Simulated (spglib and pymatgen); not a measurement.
Simulated powder pattern, Cu Kα1, λ = 1.54056 Å (kinematic, ideal powder, no thermal factors, no anomalous dispersion; the 14 strongest lines at most, above 1 %, up to 2θ = 90°):

| 2θ (°) | I/Imax (%) |
|---|---|
| 22.59 | 76 |
| 27.15 | 42 |
| 30.21 | 7.6 |
| 37.87 | 100 |
| 39.66 | 76 |
| 46.12 | 12 |
| 47.69 | 8.8 |
| 51.54 | 7.1 |
| 56.00 | 30 |
| 58.69 | 7.4 |
| 62.42 | 10 |
| 70.79 | 29 |
| 71.97 | 11 |
| 76.46 | 10 |

Q: Which structure gives this pattern?
(A) CaAs, P-62m (No. 189), a = b = 7.8659 Å, c = 5.9535 Å, α = β = 90.00°, γ = 120.00°
(B) CaS, Fm-3m (No. 225), a = b = c = 5.7047 Å, α = β = γ = 90.00°
(C) InAs, F-43m (No. 216), a = b = c = 6.1071 Å, α = β = γ = 90.00°
(D) CaSe, Fm-3m (No. 225), a = b = c = 5.9405 Å, α = β = γ = 90.00°

A: A, CaAs, P-62m (No. 189), a = b = 7.8659 Å, c = 5.9535 Å, α = β = 90.00°, γ = 120.00°

Other candidates: CaS, DFT-relaxed, Materials Project mp-1672; InAs, DFT-relaxed, Materials Project mp-20305; CaSe, DFT-relaxed, Materials Project mp-1415.

The structure is the DFT-relaxed one (GGA, GGA+U or r2SCAN) of Materials Project entry mp-888. By spglib and pymatgen, symprec 0.01 Å.
